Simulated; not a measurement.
Trial structure: C2Ti2, start arrangement: tetrahedron, atoms in the order Ti-C-Ti-C.

```xyz
4

Ti     0.0000     0.0000     1.4523
C      1.3803     0.0000    -0.4841
Ti    -0.6901     1.1953    -0.4841
C     -0.6901    -1.1953    -0.4841
```
Charge 0, spin multiplicity 1.

### Question
Describe the outcome of relaxing it with PBE0-D3(BJ)/def2-TZVP, restricted.

### Answer
After 8 energy evaluations the energy has fallen by 143.8 kcal/mol and the atoms rearrange to a network that is three-dimensional, 6 bonds (2 C with 3 neighbours, 2 Ti with 3 neighbours). Against the start: Newly counted as bonds: C2–C4 (2.39 → 1.57 Å). The end point (C2v): minimum.

Final geometry:
```xyz
4

Ti     0.1367    -0.2367     1.3581
C      0.9080    -0.0054    -0.3249
Ti    -0.5953     1.0311    -0.7082
C     -0.4493    -0.7890    -0.3249
```

Another start of this set ends 14.2 kcal/mol lower at this level (planar, 5 bonds (1 C with 2 neighbours, 1 C with 3 neighbours, 1 Ti with 2 neighbours, 1 Ti with 3 neighbours); Cs). The multiplicity was held at 1; other spin states were not compared, and one may lie lower. Bonds are judged by distance (1.2 times the sum of covalent radii, 1.32 for bridging hydrogen, 1.5 where pieces are held stiffly; atoms across a flat four-ring of two O, N, S or halogen bridges, and doubly bridged s-block atoms, are not joined).
